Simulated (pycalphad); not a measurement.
An equivalent pycalphad script:

```python
from pycalphad import Database, equilibrium, calculate, variables as v
import numpy as np
db = Database('COST507.tdb')
comps = ['CU', 'CR', 'VA']
phases = ['BCC_A2', 'FCC_A1', 'LIQUID']
eq = equilibrium(db, comps, phases, {v.X('CR'): 0.0432, v.T: np.arange(2250, 499, -40), v.P: 101325, v.N: 1}, output=['HM', 'SM'])
```

Computed with pycalphad from the COST 507 light-alloy database (1999), at 1 atm. The database dates from 1999; later assessments differ in places, in temperatures and in the compounds included. Phase fractions are per mole of atoms. Diffusion is slow at the low end, where real alloys seldom reach equilibrium.

Results at three of the temperatures:

```
T = 1890.00 K, P = 101325 Pa, N = 1 mol of atoms
G = -119150 J/mol, H = 61792 J/mol, S = 95.74 J/(mol K)  (SER reference)
chemical potentials (J/mol): Cu -119438, Cr -112771
phase             fraction      x(Cu)      x(Cr)
LIQUID              1.0000     0.9568     0.0432
```

```
T = 730.00 K, P = 101325 Pa, N = 1 mol of atoms
G = -29555 J/mol, H = 11292 J/mol, S = 55.95 J/(mol K)  (SER reference)
chemical potentials (J/mol): Cu -29861, Cr -22777
phase             fraction      x(Cu)      x(Cr)
FCC_A1              0.9568     1.0000   5.66e-06
BCC_A2              0.0432      1e-14     1.0000
```

```
T = 650.00 K, P = 101325 Pa, N = 1 mol of atoms
G = -25203 J/mol, H = 9114 J/mol, S = 52.79 J/(mol K)  (SER reference)
chemical potentials (J/mol): Cu -25475, Cr -19170
phase             fraction      x(Cu)      x(Cr)
FCC_A1              0.9568     1.0000   8.18e-07
BCC_A2              0.0432      1e-14     1.0000
```

Changes of the phase set, refined by bisection:

| T (°C) | phases above | phases below |
|---|---|---|
| 1246.6 | liquid | bcc + liquid |
| 1074.8 | bcc + liquid | bcc + fcc |

FCC_A1 is fcc; BCC_A2 is bcc.
